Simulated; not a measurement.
Input (B3LYP-D3(BJ)/def2-TZVP):

Input for the program:
```yaml
crystal:
  periodic: [false, false, false]
  atoms:
    - {symbol: Ge, position_ang: [-0.08027135, -0.03823055, 0.48885693]}
    - {symbol: O, position_ang: [0.56375199, -1.28176673, -0.83360902]}
    - {symbol: H, position_ang: [1.22471382, -0.78926245, -1.33354929]}
    - {symbol: O, position_ang: [-0.30119500, 1.40681380, -0.76537753]}
    - {symbol: H, position_ang: [-0.75648660, 1.01226333, -1.51798018]}
basis:
  gaussian:
    orbitals: def2-TZVP
hamiltonian:
  xc: b3lyp
  dispersion: d3bj
total_charge: -1
magnetization: {spin_polarized: true, initial_magnetization: 1}
phonons: {temperatures: {t_min: 298.15, t_max: 298.15, t_step: 100}}
```

Output:

```
Functional definition: B3LYP
integrals: 0.04 GiB planned
779 factors; their error is unknown
mean field: 0.56 GiB planned
mean field evaluation 1: about -60647.5186 eV, gradient 2.4e1 eV
mean field evaluation 2: about -60643.9887 eV, gradient 4.1e1 eV
mean field evaluation 4: about -60649.1186 eV, gradient 8.4e-1 eV
mean field evaluation 8: about -60649.3408 eV, gradient 2.4e-2 eV
mean field evaluation 16: about -60649.3408 eV, gradient 4.2e-6 eV
mean field -60649.34081238 eV, -2228.8221652554 hartree, gradient 4.4e-6 eV, S^2 0.753672; 0 other end points of the search recorded, 0 dependent functions left out
the calculation of the forces begins
reference -60649.34101765 eV, -2228.8221727988 hartree; 26, 25 occupied and 96, 97 virtual orbitals, 779 factors
these checks for a lower state are left out or cut short: stability, starts, cluster_reference, orbital_swaps, neighbouring_geometries, increment
integrals: 0.04 GiB planned
779 factors; their error is unknown
mean field: 0.56 GiB planned
mean field -60649.34080637 eV, -2228.8221650343 hartree, gradient 2.3e-6 eV, S^2 0.753672; 0 other end points of the search recorded, 0 dependent functions left out
the calculation of the forces begins
reference -60649.34101163 eV, -2228.8221725777 hartree; 26, 25 occupied and 96, 97 virtual orbitals, 779 factors
these checks for a lower state are left out or cut short: stability, starts, cluster_reference, orbital_swaps, neighbouring_geometries, increment
integrals: 0.04 GiB planned
779 factors; their error is unknown
mean field: 0.56 GiB planned
mean field -60649.34080637 eV, -2228.8221650343 hartree, gradient 2.3e-6 eV, S^2 0.753672; 0 other end points of the search recorded, 0 dependent functions left out
the calculation of the forces begins
reference -60649.34101163 eV, -2228.8221725777 hartree; 26, 25 occupied and 96, 97 virtual orbitals, 779 factors
these checks for a lower state are left out or cut short: stability, starts, cluster_reference, orbital_swaps, neighbouring_geometries, increment
integrals: 0.04 GiB planned
779 factors; their error is unknown
mean field: 0.56 GiB planned
mean field evaluation 32: about -60649.3407 eV, gradient 8.8e-2 eV
mean field -60649.34076318 eV, -2228.8221634472 hartree, gradient 2.8e-6 eV, S^2 0.753676; 0 other end points of the search recorded, 0 dependent functions left out
the calculation of the forces begins
reference -60649.34096849 eV, -2228.8221709921 hartree; 26, 25 occupied and 96, 97 virtual orbitals, 779 factors
these checks for a lower state are left out or cut short: stability, starts, cluster_reference, orbital_swaps, neighbouring_geometries, increment
integrals: 0.04 GiB planned
779 factors; their error is unknown
mean field: 0.56 GiB planned
mean field -60649.34077568 eV, -2228.8221639064 hartree, gradient 2.1e-6 eV, S^2 0.753668; 0 other end points of the search recorded, 0 dependent functions left out
the calculation of the forces begins
reference -60649.34098090 eV, -2228.8221714483 hartree; 26, 25 occupied and 96, 97 virtual orbitals, 779 factors
these checks for a lower state are left out or cut short: stability, starts, cluster_reference, orbital_swaps, neighbouring_geometries, increment
integrals: 0.04 GiB planned
779 factors; their error is unknown
mean field: 0.56 GiB planned
mean field -60649.34074001 eV, -2228.8221625958 hartree, gradient 1.8e-6 eV, S^2 0.753671; 0 other end points of the search recorded, 0 dependent functions left out
the calculation of the forces begins
reference -60649.34094522 eV, -2228.8221701370 hartree; 26, 25 occupied and 96, 97 virtual orbitals, 779 factors
these checks for a lower state are left out or cut short: stability, starts, cluster_reference, orbital_swaps, neighbouring_geometries, increment
integrals: 0.04 GiB planned
779 factors; their error is unknown
mean field: 0.56 GiB planned
mean field -60649.34072726 eV, -2228.8221621272 hartree, gradient 1.1e-6 eV, S^2 0.753672; 0 other end points of the search recorded, 0 dependent functions left out
the calculation of the forces begins
reference -60649.34093259 eV, -2228.8221696728 hartree; 26, 25 occupied and 96, 97 virtual orbitals, 779 factors
these checks for a lower state are left out or cut short: stability, starts, cluster_reference, orbital_swaps, neighbouring_geometries, increment
integrals: 0.04 GiB planned
779 factors; their error is unknown
mean field: 0.56 GiB planned
mean field -60649.34073027 eV, -2228.8221622378 hartree, gradient 1.5e-6 eV, S^2 0.753673; 0 other end points of the search recorded, 0 dependent functions left out
the calculation of the forces begins
reference -60649.34093555 eV, -2228.8221697818 hartree; 26, 25 occupied and 96, 97 virtual orbitals, 779 factors
these checks for a lower state are left out or cut short: stability, starts, cluster_reference, orbital_swaps, neighbouring_geometries, increment
integrals: 0.04 GiB planned
779 factors; their error is unknown
mean field: 0.56 GiB planned
mean field evaluation 64: about -60649.3408 eV, gradient 3.6e-4 eV
mean field -60649.34076765 eV, -2228.8221636115 hartree, gradient 1.6e-6 eV, S^2 0.753671; 0 other end points of the search recorded, 0 dependent functions left out
the calculation of the forces begins
reference -60649.34097290 eV, -2228.8221711544 hartree; 26, 25 occupied and 96, 97 virtual orbitals, 779 factors
these checks for a lower state are left out or cut short: stability, starts, cluster_reference, orbital_swaps, neighbouring_geometries, increment
integrals: 0.04 GiB planned
779 factors; their error is unknown
mean field: 0.56 GiB planned
mean field -60649.34075341 eV, -2228.8221630881 hartree, gradient 2.8e-6 eV, S^2 0.753674; 0 other end points of the search recorded, 0 dependent functions left out
the calculation of the forces begins
reference -60649.34095876 eV, -2228.8221706345 hartree; 26, 25 occupied and 96, 97 virtual orbitals, 779 factors
these checks for a lower state are left out or cut short: stability, starts, cluster_reference, orbital_swaps, neighbouring_geometries, increment
integrals: 0.04 GiB planned
779 factors; their error is unknown
mean field: 0.56 GiB planned
mean field -60649.34074894 eV, -2228.8221629240 hartree, gradient 1.5e-6 eV, S^2 0.753670; 0 other end points of the search recorded, 0 dependent functions left out
the calculation of the forces begins
reference -60649.34095413 eV, -2228.8221704645 hartree; 26, 25 occupied and 96, 97 virtual orbitals, 779 factors
these checks for a lower state are left out or cut short: stability, starts, cluster_reference, orbital_swaps, neighbouring_geometries, increment
integrals: 0.04 GiB planned
779 factors; their error is unknown
mean field: 0.56 GiB planned
mean field -60649.34074976 eV, -2228.8221629539 hartree, gradient 2.3e-6 eV, S^2 0.753672; 0 other end points of the search recorded, 0 dependent functions left out
the calculation of the forces begins
reference -60649.34095507 eV, -2228.8221704989 hartree; 26, 25 occupied and 96, 97 virtual orbitals, 779 factors
these checks for a lower state are left out or cut short: stability, starts, cluster_reference, orbital_swaps, neighbouring_geometries, increment
integrals: 0.04 GiB planned
779 factors; their error is unknown
mean field: 0.56 GiB planned
mean field -60649.34072604 eV, -2228.8221620823 hartree, gradient 1.6e-6 eV, S^2 0.753672; 0 other end points of the search recorded, 0 dependent functions left out
the calculation of the forces begins
reference -60649.34093126 eV, -2228.8221696241 hartree; 26, 25 occupied and 96, 97 virtual orbitals, 779 factors
these checks for a lower state are left out or cut short: stability, starts, cluster_reference, orbital_swaps, neighbouring_geometries, increment
integrals: 0.04 GiB planned
779 factors; their error is unknown
mean field: 0.56 GiB planned
mean field evaluation 96: about -60649.3408 eV, gradient 1.7e-6 eV
mean field -60649.34075821 eV, -2228.8221632644 hartree, gradient 1.7e-6 eV, S^2 0.753672; 0 other end points of the search recorded, 0 dependent functions left out
the calculation of the forces begins
reference -60649.34096350 eV, -2228.8221708087 hartree; 26, 25 occupied and 96, 97 virtual orbitals, 779 factors
these checks for a lower state are left out or cut short: stability, starts, cluster_reference, orbital_swaps, neighbouring_geometries, increment
integrals: 0.04 GiB planned
779 factors; their error is unknown
mean field: 0.56 GiB planned
mean field -60649.34077922 eV, -2228.8221640366 hartree, gradient 2.8e-6 eV, S^2 0.753672; 0 other end points of the search recorded, 0 dependent functions left out
the calculation of the forces begins
reference -60649.34098446 eV, -2228.8221715791 hartree; 26, 25 occupied and 96, 97 virtual orbitals, 779 factors
these checks for a lower state are left out or cut short: stability, starts, cluster_reference, orbital_swaps, neighbouring_geometries, increment
integrals: 0.04 GiB planned
779 factors; their error is unknown
mean field: 0.56 GiB planned
mean field -60649.34076107 eV, -2228.8221633697 hartree, gradient 1.4e-6 eV, S^2 0.753673; 0 other end points of the search recorded, 0 dependent functions left out
the calculation of the forces begins
reference -60649.34096629 eV, -2228.8221709112 hartree; 26, 25 occupied and 96, 97 virtual orbitals, 779 factors
these checks for a lower state are left out or cut short: stability, starts, cluster_reference, orbital_swaps, neighbouring_geometries, increment
integrals: 0.04 GiB planned
779 factors; their error is unknown
mean field: 0.56 GiB planned
mean field -60649.34077294 eV, -2228.8221638058 hartree, gradient 2.2e-6 eV, S^2 0.753671; 0 other end points of the search recorded, 0 dependent functions left out
the calculation of the forces begins
reference -60649.34097825 eV, -2228.8221713510 hartree; 26, 25 occupied and 96, 97 virtual orbitals, 779 factors
Total energy: -60649.47026384 eV, -2228.8269225087 hartree
Atom 0 at    -0.080271    -0.038231     0.488857 Å, force    -0.000074    -0.000035     0.000450 eV/Å
Atom 1 at     0.563752    -1.281767    -0.833609 Å, force    -0.000349    -0.001116     0.000180 eV/Å
Atom 2 at     1.224714    -0.789262    -1.333549 Å, force     0.000718     0.000349    -0.000412 eV/Å
Atom 3 at    -0.301195     1.406814    -0.765378 Å, force     0.000246     0.001067     0.000448 eV/Å
Atom 4 at    -0.756487     1.012263    -1.517980 Å, force    -0.000541    -0.000265    -0.000666 eV/Å
Dipole moment:     0.019688     0.009377    -0.119902 e Å
Vibrations: 59.02 199.73 385.62 469.19 516.89 787.16 830.23 3778.01 3782.13 cm⁻¹, zero-point energy 0.670010 eV
```
